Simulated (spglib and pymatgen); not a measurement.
**Cu₃AsS₃ in I-43m**

Space group I-43m (No. 217); a = b = c = 9.965 Å, α = β = γ = 90.00°

```tsv
atom	site	symmetry	x	y	z
Cu	12d	-4..	0.0000	0.2500	0.5000
Cu	12e	2.mm	0.0000	0.0000	0.1821
As	8c	.3m	0.2627	0.2627	0.2627
S	24g	..m	0.1140	0.1140	0.3526
```

What layers does a cut along (211) meet, and what is the surface unit cell?

Surface mesh 8.630 Å × 14.093 Å, angle 90.0°, area 121.63 Å². The stacking repeats (up to a lateral shift) every 4.068 Å. Layers (atoms within 0.1 Å grouped), per mesh:

```
layer  height (Å)      atoms  gap to next (Å)
-----  ----------  ---------  ---------------
1            0.00        Cu2             0.28
2            0.28        Cu2             0.18
3            0.46         S2             0.28
4            0.74         Cu             0.45
5            1.19      As2 S             0.24
6            1.43         S2             0.42
7            1.85         Cu             0.24
8            2.08         S2             0.25
9            2.33     Cu2 S2             0.25
10           2.59        Cu2             0.47
11           3.06          S             0.29
12           3.34  Cu2 As S2             0.19
13           3.53         As             0.53
```

The structure is the DFT-relaxed one (GGA, GGA+U or r2SCAN) of Materials Project entry mp-504884. Worked out with spglib and pymatgen to 0.01 Å.
